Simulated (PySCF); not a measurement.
C₄H₅ClSi, SMILES Cl[SiH2]C#CC=C. Atoms are numbered in the order given.

```xyz
11

C     -3.4783    -0.9346     1.0639
C     -2.6342    -1.4948     0.1757
C     -1.3370    -1.0047    -0.1132
C     -0.2081    -0.6008    -0.3824
Si     1.4587     0.0080    -0.7703
Cl     1.8898     1.6784     0.3819
H     -3.1991    -0.0410     1.6291
H     -4.4673    -1.3653     1.2390
H     -2.9435    -2.3924    -0.3768
H      2.4689    -1.0385    -0.4619
H      1.5380     0.4020    -2.2017
```

Geometry: r2SCAN-D4/def2-SVP. The geometry has at least one imaginary mode, so it is a saddle point at that level. The structure was generated by enumeration, and PubChem lists no compound with its InChIKey, so it may never have been made.

All values below come from TDDFT-ωB97X/def2-SVPD in PySCF.

Vertical excitations. Isolated molecule, no solvent.

| state | energy (eV) | λ (nm) | f | main pairs |
|---|---|---|---|---|
| S1 | 5.17 | 240 | 0.000 | HOMO−1→LUMO 56 %, HOMO→LUMO+1 31 % |
| S2 | 5.29 | 235 | 0.245 | HOMO→LUMO 75 %, HOMO−1→LUMO+1 15 % |
| S3 | 5.37 | 231 | 0.000 | HOMO→LUMO+1 51 %, HOMO−1→LUMO 36 % |
| S4 | 6.97 | 178 | 0.864 | HOMO−1→LUMO+1 53 %, HOMO→LUMO 21 %, HOMO−4→LUMO 12 % |
| S5 | 7.44 | 167 | 0.000 | HOMO→LUMO+2 48 %, HOMO−2→LUMO+1 22 %, HOMO→LUMO+3 18 % |
| S6 | 7.47 | 166 | 0.004 | HOMO−2→LUMO+1 60 %, HOMO→LUMO+2 20 % |
| S7 | 7.79 | 159 | 0.003 | HOMO−3→LUMO+1 84 % |
| S8 | 7.97 | 156 | 0.003 | HOMO−7→LUMO 55 %, HOMO−5→LUMO 19 %, HOMO−3→LUMO 14 % |
| S9 | 8.12 | 153 | 0.039 | HOMO−2→LUMO 63 %, HOMO−4→LUMO 15 % |
| S10 | 8.14 | 152 | 0.022 | HOMO→LUMO+3 43 %, HOMO−4→LUMO+1 18 %, HOMO→LUMO+2 10 %, HOMO→LUMO+4 7 % |
| T1 | 3.31 | 375 | 0 | HOMO→LUMO 89 % |
| T2 | 4.82 | 257 | 0 | HOMO−1→LUMO 51 %, HOMO→LUMO+1 31 % |
| T3 | 4.94 | 251 | 0 | HOMO−1→LUMO+1 68 % |
| T4 | 5.21 | 238 | 0 | HOMO→LUMO+1 47 %, HOMO−1→LUMO 39 % |
Triplets are in the Tamm–Dancoff approximation, which puts them higher than full response would, so one can lie above its singlet here.
